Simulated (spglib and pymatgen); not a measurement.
Film: Tm5Pt3, P6₃/mcm (No. 193), a = b = 8.3078 Å, c = 6.0429 Å, α = β = 90.00°, γ = 120.00°.

Substrate: AlN, P6₃mc (No. 186), a = b = 3.1286 Å, c = 5.0170 Å, α = β = 90.00°, γ = 120.00°; face (001).

### Question
How well do low-index faces of Tm5Pt3 match AlN (001)? Give a small common cell within about 3 % in length and 1 % in angle.

### Answer
This is not unique; one that fits is lattice matching after Zur and McGill, cells up to 250 Å², about 3 % in length and 1 % in angle, strain as put on the film; geometry alone, chemistry at the interface ignored.

| film face | film meshes | substrate meshes | area (Å²) | side 1 (Å) | side 2 (Å) | angle (°) | strain 1 (%) | strain 2 (%) |
|---|---|---|---|---|---|---|---|---|
| (001) | 1 | 7 | 59.3 | 8.28 | 8.28 | 60.0 | -0.4 | -0.4 |
| (100) | none | – | – | – | – | – | – | – |
| (110) | none | – | – | – | – | – | – | – |
| (101) | none | – | – | – | – | – | – | – |

AlN: Coordinates from mp-661 of the Materials Project (computed, not measured).

Structure: Materials Project mp-1105869, relaxed with DFT. Worked out with spglib and pymatgen to 0.01 Å.
